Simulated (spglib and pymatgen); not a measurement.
K₃NiO₂: a form to analyse

```cif
data_K6Ni2O4
_chemical_formula_sum 'K6 Ni2 O4'
_space_group_name_H-M_alt 'P42/mnm'
_space_group_IT_number 136
_space_group_name_Hall '-P 4n 2n'
_cell_length_a 6.11345
_cell_length_b 6.11345
_cell_length_c 7.04111
_cell_angle_alpha 90.000
_cell_angle_beta 90.000
_cell_angle_gamma 90.000
loop_
_atom_site_label
_atom_site_type_symbol
_atom_site_symmetry_multiplicity
_atom_site_Wyckoff_symbol
_atom_site_fract_x
_atom_site_fract_y
_atom_site_fract_z
_atom_site_occupancy
K1 K 4 d 0.00000 0.50000 0.25000 1
K2 K 2 b 0.00000 0.00000 0.50000 1
Ni1 Ni 2 a 0.00000 0.00000 0.00000 1
O1 O 4 g 0.29236 0.29236 0.50000 1
```

**Question.** Compute the powder pattern for Cu Kα radiation (λ = 1.54184 Å).

**Answer.** Simulated powder pattern, Cu Kα, λ = 1.54184 Å (kinematic, ideal powder, no thermal factors, no anomalous dispersion; the 30 strongest lines at most, above 1 %, up to 2θ = 90°):

```json
[
 {"2θ (°)": "19.23", "d (Å)": "4.616", "I/Imax (%)": "11", "hkl": "(101)"},
 {"2θ (°)": "20.55", "d (Å)": "4.323", "I/Imax (%)": "3.0", "hkl": "(110)"},
 {"2θ (°)": "24.16", "d (Å)": "3.684", "I/Imax (%)": "6.8", "hkl": "(111)"},
 {"2θ (°)": "25.30", "d (Å)": "3.521", "I/Imax (%)": "4.8", "hkl": "(002)"},
 {"2θ (°)": "29.22", "d (Å)": "3.057", "I/Imax (%)": "48", "hkl": "(200)"},
 {"2θ (°)": "32.81", "d (Å)": "2.730", "I/Imax (%)": "100", "hkl": "(112)"},
 {"2θ (°)": "35.21", "d (Å)": "2.549", "I/Imax (%)": "1.3", "hkl": "(211)"},
 {"2θ (°)": "41.20", "d (Å)": "2.191", "I/Imax (%)": "1.7", "hkl": "(103)"},
 {"2θ (°)": "41.79", "d (Å)": "2.161", "I/Imax (%)": "30", "hkl": "(220)"},
 {"2θ (°)": "43.89", "d (Å)": "2.063", "I/Imax (%)": "1.0", "hkl": "(113)"},
 {"2θ (°)": "49.48", "d (Å)": "1.842", "I/Imax (%)": "2.0", "hkl": "(222)"},
 {"2θ (°)": "51.95", "d (Å)": "1.760", "I/Imax (%)": "7.8", "hkl": "(004)"},
 {"2θ (°)": "54.12", "d (Å)": "1.695", "I/Imax (%)": "38", "hkl": "(312)"},
 {"2θ (°)": "55.77", "d (Å)": "1.648", "I/Imax (%)": "2.2", "hkl": "(321)"},
 {"2θ (°)": "60.58", "d (Å)": "1.528", "I/Imax (%)": "8.0", "hkl": "(400)"},
 {"2θ (°)": "60.71", "d (Å)": "1.525", "I/Imax (%)": "10", "hkl": "(204)"},
 {"2θ (°)": "68.24", "d (Å)": "1.374", "I/Imax (%)": "1.1", "hkl": "(323)"},
 {"2θ (°)": "68.66", "d (Å)": "1.367", "I/Imax (%)": "8.0", "hkl": "(420)"},
 {"2θ (°)": "68.78", "d (Å)": "1.365", "I/Imax (%)": "11", "hkl": "(224)"},
 {"2θ (°)": "70.63", "d (Å)": "1.334", "I/Imax (%)": "9.6", "hkl": "(332)"},
 {"2θ (°)": "83.83", "d (Å)": "1.154", "I/Imax (%)": "5.8", "hkl": "(404)"},
 {"2θ (°)": "85.57", "d (Å)": "1.135", "I/Imax (%)": "10", "hkl": "(512)"},
 {"2θ (°)": "85.80", "d (Å)": "1.133", "I/Imax (%)": "4.9", "hkl": "(116)"}
]
```

Structure: Materials Project mp-1102898, relaxed with DFT. Worked out with spglib and pymatgen to 0.01 Å.
